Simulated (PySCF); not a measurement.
Gas-phase reaction: TiCl2(OH)2 + 2 Cl = TiCl4 + H2 + 2 O

Energies from PySCF, thermal terms from the rigid-rotor harmonic-oscillator model, ideal gas at 1 bar. † marks an energy on the PBE0/def2-TZVP geometry and frequencies; other levels use their own. Open shells (unrestricted): Cl (multiplicity 2, electronic degeneracy 6), O (multiplicity 3, electronic degeneracy 9); the rest are closed-shell singlets. Spin-orbit splitting is ignored; it lowers the true energy and changes the entropy of Cl, O. B3LYP is the form with VWN-RPA correlation. TiCl2(OH)2: computed as isolated molecules; such fragments, hydroxides, amides, oligomers or adducts are transient or little studied in the gas. The harmonic model lacks anharmonicity and excited electronic states, which grow with temperature; levels with a mode under 35 cm⁻¹ are left out. Soft modes under 120 cm⁻¹ make the harmonic entropy rough for TiCl2(OH)2, TiCl4.

ΔH° and ΔS° at 298 K: B3LYP/def2-TZVP† 519 kJ, 89 J/K; PBE/def2-SVP 564 kJ, 91 J/K; PBE0/def2-QZVP† 513 kJ, 89 J/K; LDA/def2-TZVP† 671 kJ, 89 J/K; ωB97M-V/def2-TZVP† 519 kJ, 89 J/K.

### Question
With the heat capacities included, give log10 K (1 bar) at 500, 800, 1000, 1400, 1800 K from B3LYP/def2-TZVP†, PBE/def2-SVP, PBE0/def2-QZVP†, LDA/def2-TZVP†, ωB97M-V/def2-TZVP†.

### Answer
| T (K) | B3LYP/def2-TZVP† | PBE/def2-SVP | PBE0/def2-QZVP† | LDA/def2-TZVP† | ωB97M-V/def2-TZVP† |
|---|---|---|---|---|---|
| 500 | -49.5 | -54.2 | -48.9 | -65.5 | -49.6 |
| 800 | -29.2 | -32.0 | -28.8 | -39.1 | -29.2 |
| 1000 | -22.4 | -24.7 | -22.1 | -30.4 | -22.4 |
| 1400 | -14.7 | -16.3 | -14.5 | -20.4 | -14.7 |
| 1800 | -10.4 | -11.6 | -10.2 | -14.8 | -10.4 |
